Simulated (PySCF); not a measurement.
Gas-phase reaction: AgF + Cl ⇌ AgCl + F

Computed with PySCF and rigid-rotor harmonic-oscillator thermochemistry at 1 bar. † marks an energy on the PBE0/def2-TZVP geometry and frequencies. MP2 freezes the core. Open shells (unrestricted): Cl (multiplicity 2), F (multiplicity 2); the rest are closed-shell singlets. Spin-orbit splitting is ignored; it lowers the true energy and changes the entropy of Cl, F. Ag: scalar-relativistic def2 core potential, no spin-orbit coupling. MP2 isn't extrapolated to the basis-set limit.

ωB97M-V/def2-TZVP† gives ΔH°(298 K) = 16 kJ.

Question: What do LDA/def2-TZVP†, MP2/def2-TZVPP†, MP2/def2-SVP† give?

Answer: LDA/def2-TZVP†: 51 kJ; MP2/def2-TZVPP†: 28 kJ; MP2/def2-SVP†: 23 kJ. For scale, ΔH°(298 K) is 16 kJ at this level, 20 kJ at ωB97X-V/def2-TZVP†, and runs from -48 to 71 kJ over the 18 levels computed.
